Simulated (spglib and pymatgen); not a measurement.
**TbSiRu in Pnma**

Space group Pnma (No. 62); a = 7.0233 Å, b = 4.3677 Å, c = 7.0007 Å, α = β = γ = 90.00°

| atom | site | symmetry | x | y | z |
|---|---|---|---|---|---|
| Tb | 4c | .m. | 0.4816 | 0.2500 | 0.3144 |
| Si | 4c | .m. | 0.1931 | 0.7500 | 0.3929 |
| Ru | 4c | .m. | 0.1508 | 0.2500 | 0.5682 |

In the conventional cell, repeated periodically, the Ru atom at (0.1508, 0.2500, 0.5682) of the first cell is replaced by Sc; no atom relaxes.

Task: Which space group has the crystal after this change?

Result: Monoclinic, point group m (order 2, from 8), Pearson symbol mP12. Sites in one of the equivalent settings:

Space group Pm (No. 6); a = 7.0007 Å, b = 4.3677 Å, c = 7.0233 Å, α = 90.00°, β = 90.00°, γ = 90.00°

```csv
atom,site,symmetry,x,y,z
Tb,1a,m,0.8144,0.0000,0.0184
Tb,1b,m,0.1856,0.5000,0.9816
Tb,1b,m,0.3144,0.5000,0.4816
Tb,1a,m,0.6856,0.0000,0.5184
Si,1a,m,0.1071,0.0000,0.6931
Si,1b,m,0.8929,0.5000,0.3069
Si,1b,m,0.6071,0.5000,0.8069
Si,1a,m,0.3929,0.0000,0.1931
Sc,1b,m,0.5682,0.5000,0.1508
Ru,1a,m,0.4318,0.0000,0.8492
Ru,1a,m,0.0682,0.0000,0.3492
Ru,1b,m,0.9318,0.5000,0.6508
```

Coordinates from mp-20645 of the Materials Project (computed, not measured). By spglib and pymatgen, symprec 0.01 Å.
